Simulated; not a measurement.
# How fast states decay through CdClF, part 2 of 2

Wanted: the relaxed cell of CdClF, its band edges and its decay constants. It is built by putting F for part of the Cl in the CdCl2 structure of space group R-3m, with the volume rescaled by atomic radii. The parent structure comes from the Materials Project.

r2SCAN DFT, plane waves, PAW files (the session's first sound run).

So far, gap on path (eV): step 3 (the bulk crystal and its band edges, r2SCAN) 3.22; step 7 (PBEsol, cutoff 420 eV) 2.42.

The structure was built from a prototype and need not be the compound's stable phase.

## Step 8: Complex bands at another level, cutoff 420 eV

This step: PBEsol DFT, plane waves, PAW files; complex bands by layer matching along the plane's normal.

The complex bands at that level, over its own gap, at (0, 0) and (0.5, 0).

The input, input.yaml:

```yaml
crystal:
  lattice:
    - [4.944584191, 0.0, 0.0]
    - [1.450847784, 3.498959666, 0.0]
    - [1.450847784, 1.448681954, 3.184970854]
  atoms:
    - { symbol: Cd, position: [0.071450133, 0.976183289, 0.976183289] }
    - { symbol: F, position: [0.2100947866, 0.2633017378, 0.2633017378] }
    - { symbol: Cl, position: [0.7184550804, 0.7605149732, 0.7605149732] }
kpoints:
  mp_grid: { grid: [8, 8, 8] }
scf:
  occupations: { method: fixed }
hamiltonian:
  xc: pbesol
output:
  eigenvalues: true
  transmission:
    leads: [[0, 0]]
    kpoints: [[0.0, 0.0], [0.5, 0.0]]
    e_range: [-1.0, 3.42]
    de: 0.11
```

Command:

```sh
$ dft run input.yaml --threads 2 --pin off --max-ram 4096MiB --backend cpu --events-out ev --progress --plain --runs-dir out
```

It took 8.8 s on 2 threads of Arm Neoverse V2, shared host; peak memory 0.43 GiB; 17 s of CPU time.

Numbers from this step:

| Quantity | Value |
| --- | --- |
| level to which the leads are filled | 1.209 eV from the Fermi level |
| decay constant at the filling level, zone centre | 0.2539 Å⁻¹ |
| decay constant at the filling level, slowest listed point | 0.2539 Å⁻¹ |

K parallel (0, 0); values up to 1.5 1/Å, a degenerate pair printed once or twice; energies at which all values exceed this have no row. Im kz of the slowest decaying states against energy, zero at the highest filled level on the SCF mesh:

| energy (eV) | decay 1 (Å⁻¹) | decay 2 (Å⁻¹) | decay 3 (Å⁻¹) | decay 4 (Å⁻¹) |
| --- | --- | --- | --- | --- |
| -1.00 | 0.264 | 0.556 | 0.825 | 0.867 |
| -0.67 | 0.313 | 0.735 | 0.827 | 0.857 |
| -0.34 | 0.340 | 0.482 | 0.831 | 0.832 |
| -0.01 | 0.407 | 0.647 | 0.734 | 0.837 |
| 0.21 | 0.162 | 0.420 | 0.429 | 0.746 |
| 0.54 | 0.229 | 0.444 | 0.580 | 0.807 |
| 0.87 | 0.253 | 0.469 | 0.657 | 0.848 |
| 1.20 | 0.254 | 0.491 | 0.706 | 0.850 |
| 1.53 | 0.237 | 0.510 | 0.742 | 0.850 |
| 1.86 | 0.201 | 0.525 | 0.768 | 0.849 |
| 2.19 | 0.136 | 0.536 | 0.787 | 0.846 |
| 2.41 | 0.0261 | 0.541 | 0.797 | 0.843 |
| 2.74 | 0.545 | 0.807 | 0.837 | 1.02 |
| 3.07 | 0.546 | 0.814 | 0.828 | 1.05 |
| 3.40 | 0.543 | 0.815 | 0.817 | 1.07 |

K parallel (0, 0). Re kz of states that move upwards against energy, zero at the highest filled level on the SCF mesh:

```
energy (eV)  channel 1 (Å⁻¹)  channel 2 (Å⁻¹)
      -1.00           -0.851           -0.421
      -0.89           -0.721           -0.378
      -0.78           -0.617           -0.331
      -0.67           -0.517           -0.272
      -0.56           -0.420           -0.174
      -0.45           -0.333                -
      -0.34           -0.263                -
      -0.12           -0.453           -0.139
      -0.01           -0.112          -0.0383
       0.10                -                -
       0.21                -                -
       0.32                -                -
       0.43                -                -
       0.54                -                -
       0.65                -                -
       0.76                -                -
       0.87                -                -
       0.98                -                -
       1.09                -                -
       1.31                -                -
       1.42                -                -
       1.53                -                -
       1.64                -                -
       1.75                -                -
       1.86                -                -
       1.97                -                -
       2.08                -                -
       2.19                -                -
       2.30                -                -
       2.41                -                -
       2.52           0.0961                -
       2.74            0.176                -
       2.85            0.207                -
       2.96            0.235                -
       3.07            0.262                -
       3.18            0.287                -
       3.29            0.311                -
       3.40            0.335                -
```

K parallel (0.5, 0); values up to 1.5 1/Å, a degenerate pair printed once or twice; energies at which all values exceed this have no row. The Im kz of the slowest decaying states by energy, zero at the highest filled level on the SCF mesh:

```csv
energy (eV),decay 1 (Å⁻¹),decay 2 (Å⁻¹),decay 3 (Å⁻¹),decay 4 (Å⁻¹)
-1.00,0.357,0.516,0.534,0.558
-0.78,0.564,0.616,0.642,0.880
-0.67,0.0853,0.581,0.649,0.756
-0.45,0.609,0.716,0.726,1.10
-0.34,0.621,0.694,0.749,1.10
-0.12,0.189,0.471,0.643,0.812
-0.01,0.141,0.240,0.408,0.653
0.10,0.234,0.278,0.526,0.662
0.21,0.290,0.310,0.578,0.671
0.43,0.360,0.361,0.638,0.687
0.54,0.381,0.385,0.659,0.694
0.76,0.416,0.422,0.692,0.706
0.98,0.443,0.448,0.716,0.718
1.09,0.455,0.459,0.720,0.729
1.31,0.475,0.476,0.727,0.749
1.42,0.482,0.483,0.729,0.757
1.64,0.493,0.497,0.733,0.772
1.86,0.500,0.507,0.734,0.785
1.97,0.503,0.511,0.734,0.791
2.19,0.507,0.516,0.733,0.801
2.30,0.509,0.518,0.731,0.805
2.52,0.510,0.519,0.726,0.813
2.74,0.509,0.517,0.719,0.819
2.85,0.508,0.515,0.715,0.822
3.07,0.504,0.509,0.705,0.826
3.18,0.502,0.504,0.699,0.828
3.40,0.493,0.496,0.685,0.831
```

At the listed wavevectors the last open channel is at -0.01 eV and the next at +2.52 eV on the grid. At +1.20 eV, the grid energy nearest the filling level (the middle of the gap on the SCF mesh), the slowest state at the listed wavevectors decays with κ = 0.254 Å⁻¹, its amplitude falling by e over 3.9 Å; the first such run, plane (101), gave 0.305 Å⁻¹.

## Step 9: A repeat with changed settings

This step: r2SCAN DFT, plane waves, PAW files; complex bands by layer matching along the plane's normal; changed: magnetization = {"spin_polarized": true, "spin_orbit": true}, hamiltonian.pseudopotentials = {"kind": "nc"}, scf.max_iter = 50.

This run repeats an earlier one, its twin (the complex run, plane (101)), with four settings changed (scf.max_iter, hamiltonian.pseudopotentials.kind, magnetization.spin_polarized, magnetization.spin_orbit; files written aside). The setting was drawn as a possible misstep, on purpose. Where the input is shown as a difference, that is against the step before, not the twin.

input.yaml, as its differences from that of step 8:

```diff
@@ -13,4 +13,6 @@
   occupations: { method: fixed }
+  max_iter: 50
 hamiltonian:
-  xc: pbesol
+  xc: r2scan
+  pseudopotentials: { kind: nc }
 output:
@@ -20,3 +22,6 @@
     kpoints: [[0.0, 0.0], [0.5, 0.0]]
-    e_range: [-1.0, 3.42]
-    de: 0.11
+    e_range: [-1.0, 4.22]
+    de: 0.13
+magnetization:
+  spin_polarized: true
+  spin_orbit: true
```

Elapsed: 0.02 s, on 2 threads; peak memory 0.031 GiB.

The run ended with an error.

The program's message: “Error: 2 input errors — fix all and re-run”

The change that led to it: magnetization and hamiltonian.pseudopotentials = {"kind": "nc"}.

## Step 10: A repeat with changed settings

This step: r2SCAN DFT, plane waves, PAW files; complex bands by layer matching along the plane's normal; changed: output.transmission.temperature = 0.5, scf.max_iter = 75.

This run repeats an earlier one, its twin (the complex run, plane (101)), with two settings changed (scf.max_iter, output.transmission.temperature; files written aside). The setting was drawn as a possible misstep, on purpose. Where the input is shown as a difference, that is against the step before, not the twin.

input.yaml, as its differences from that of step 9:

```diff
@@ -13,6 +13,5 @@
   occupations: { method: fixed }
-  max_iter: 50
+  max_iter: 75
 hamiltonian:
   xc: r2scan
-  pseudopotentials: { kind: nc }
 output:
@@ -24,4 +23,2 @@
     de: 0.13
-magnetization:
-  spin_polarized: true
-  spin_orbit: true
+    temperature: 0.5
```

It took 0.11 s on 2 threads; peak memory 0.081 GiB.

The run ended with an error.

The program's message: “Error: invalid value for `output.transmission.temperature`: must be finite and ≥ 1.2; got 0.5 K”

The change that led to it: output.transmission.temperature = 0.5.

## Step 11: Summary of results

```yaml
band_gap: 3.21 eV
least_decay_constant_at_mid_gap_normal_to_101: 0.305 Å⁻¹
least_decay_constant_at_mid_gap_normal_to_001: 0.262 Å⁻¹
least_decay_constant_on_a_mesh_normal_to_101: 0.305 Å⁻¹
least_decay_constant_pbesol: 0.254 Å⁻¹
```

**Reading.** With r2SCAN, the slowest decay at the wavevectors tried is κ = 0.262 Å⁻¹, normal to (001). Through such a film the transmission near mid-gap falls as exp(−2κd), a factor of ten every 4.4 Å. The decay depends on direction: 1.2 times faster normal to (101). A free electron under a barrier of half the gap would need a mass of 0.16 mₑ to decay at this rate. With PBEsol the gap goes from 3.21 to 2.42 eV and the decay constant, over the first 2 listed wavevectors, from 0.305 to 0.254 Å⁻¹. The compound is made up by substitution; its stability against other phases and against distortions of the cell's symmetry was not tested. r2SCAN still narrows gaps, if less than LDA and GGA do, so real decay constants are likely larger.

[Logs are printed without paths, hosts, clocks, repeated set-up lines and the standing remarks that a program may print on its own settings, such as how far it seeks lower states.]

[Hosts, paths, dates, database ids (printed as entryN), source tags and the programs' standing remarks are cut or masked in the printed files.]

[New means built here by substitution; the compound itself may be known and measured.]
